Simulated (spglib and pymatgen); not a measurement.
Simulated powder pattern, Cu Kα, λ = 1.54184 Å (kinematic, ideal powder, no thermal factors, no anomalous dispersion; the 14 strongest lines at most, above 1 %, up to 2θ = 90°):

```json
[
 {"2θ (°)": "17.11", "I/Imax (%)": "45"},
 {"2θ (°)": "21.30", "I/Imax (%)": "62"},
 {"2θ (°)": "22.58", "I/Imax (%)": "79"},
 {"2θ (°)": "24.18", "I/Imax (%)": "100"},
 {"2θ (°)": "25.22", "I/Imax (%)": "61"},
 {"2θ (°)": "26.07", "I/Imax (%)": "26"},
 {"2θ (°)": "29.62", "I/Imax (%)": "34"},
 {"2θ (°)": "30.88", "I/Imax (%)": "74"},
 {"2θ (°)": "31.20", "I/Imax (%)": "59"},
 {"2θ (°)": "32.98", "I/Imax (%)": "63"},
 {"2θ (°)": "35.72", "I/Imax (%)": "33"},
 {"2θ (°)": "40.34", "I/Imax (%)": "24"},
 {"2θ (°)": "47.81", "I/Imax (%)": "27"},
 {"2θ (°)": "50.44", "I/Imax (%)": "21"}
]
```

**Question.** To which candidate does the pattern belong?
A. NaH3(SeO3)2, Pc (No. 7), a = 5.8404 Å, b = 4.8874 Å, c = 11.8919 Å, α = γ = 90.00°, β = 117.97°
B. RbHSeO4, P1 (No. 1), a = 4.5929 Å, b = 7.4999 Å, c = 10.5220 Å, α = 69.16°, β = 78.05°, γ = 89.46°
C. NaH3(SeO3)2, P2₁/c (No. 14), a = 4.6900 Å, b = 5.9594 Å, c = 11.2236 Å, α = γ = 90.00°, β = 110.82°
D. CuH2(SeO3)2, P2₁/c (No. 14), a = 5.8436 Å, b = 7.4233 Å, c = 8.5061 Å, α = γ = 90.00°, β = 130.14°

**Answer.** C, NaH3(SeO3)2, P2₁/c (No. 14), a = 4.6900 Å, b = 5.9594 Å, c = 11.2236 Å, α = γ = 90.00°, β = 110.82°

Other candidates: CuH2(SeO3)2, DFT-relaxed, Materials Project mp-24164; RbHSeO4, DFT-relaxed, Materials Project mp-695829; NaH3(SeO3)2, DFT-relaxed, Materials Project mp-1220990.

Structure: Materials Project mp-696842, relaxed with DFT. (spglib and pymatgen; tolerance 0.01 Å.)
